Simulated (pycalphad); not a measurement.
Source of the numbers: pycalphad with the COST 507 light-alloy database (1999); pressure 1 atm. The database dates from 1999; later assessments differ in places, in temperatures and in the compounds included. Amounts are mole fractions of atoms.

Task: Give the equilibrium state of Al-71.68Cu (wt.%) at 800 K.

Result: 
```
T = 800.00 K, P = 101325 Pa, N = 1 mol of atoms
G = -51615 J/mol, H = -6810 J/mol, S = 56.01 J/(mol K)  (SER reference)
chemical potentials (J/mol): Al -37264, Cu -64967
phase             fraction      x(Al)      x(Cu)
ALCU_ETA            0.7575     0.4922     0.5078
ALCU_ZETA           0.2425     0.4500     0.5500
```

Task: Give the equilibrium state of Al-71.68Cu (wt.%) at 900 K.

Result: ALCU_EPSILON, fraction 0.882, with 73.5 Cu wt.%; liquid, fraction 0.118, with 55.6 Cu wt.%.

Database names, with the compositions (at.%) that they take in these runs: ALCU_EPSILON: Cu 54-57 Al 43-46; ALCU_ETA: Cu 50 Al 49; ALCU_ZETA: Cu 55 Al 45.
